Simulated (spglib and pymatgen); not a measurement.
CrSb in P6₃/mmc

Space group P6₃/mmc (No. 194); a = b = 4.018 Å, c = 5.890 Å, α = β = 90.00°, γ = 120.00°

| atom | site | symmetry | x | y | z |
|---|---|---|---|---|---|
| Cr | 2a | -3m. | 0.0000 | 0.0000 | 0.0000 |
| Sb | 2d | -6m2 | 0.6667 | 0.3333 | 0.2500 |

In the conventional cell, repeated periodically, the Cr atom at (0.0000, 0.0000, 0.0000) of the first cell is removed; no atom relaxes.

Q: What space group results, and how do the sites split?

A: Trigonal, point group -3m (order 12, from 24), Pearson symbol hP3. Geometry alone; nothing is said of energy. Sites in one of the equivalent settings:

Space group P-3m1 (No. 164); a = b = 4.018 Å, c = 5.890 Å, α = β = 90.00°, γ = 120.00°

```json
[
 {"atom": "Cr", "site": "1b", "symmetry": "-3m.", "x": "0.0000", "y": "0.0000", "z": "0.5000"},
 {"atom": "Sb", "site": "2d", "symmetry": "3m.", "x": "0.6667", "y": "0.3333", "z": "0.2500"}
]
```

Structure: Materials Project mp-1641, relaxed with DFT. By spglib and pymatgen, symprec 0.01 Å.
